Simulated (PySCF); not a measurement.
Be3, SMILES [Be]1[Be][Be]1.

Geometry optimised at B3LYP-D3(BJ)/def2-TZVPD.

The numbers are results of IEF-PCM-B3LYP/def2-TZVPD (PySCF), not measurements.

The values are the electrostatic part of the solvation free energy, E(continuum) − E(gas) at the gas-phase geometry, in a cavity of scaled van der Waals radii (PySCF's table); cavitation and dispersion terms are not included. A continuum can't describe solvent molecules that bind to the metal. In vacuum the orbital gap is 2.37 eV. The dipole moment in vacuum is 0.00 D.

Q: Estimate the values in water (ε = 78.36), benzene (ε = 2.27), chloroform (ε = 4.71). (An estimate is asked for; the answer gives what the named calculation found.)

A: 
| solvent | ε | ΔG(elec) (kcal/mol) | dipole (D) | gap (eV) |
|---|---|---|---|---|
| water | 78.36 | -4.0 | 0.00 | 2.56 |
| benzene | 2.27 | -1.5 | 0.00 | 2.43 |
| chloroform | 4.71 | -2.6 | 0.00 | 2.48 |
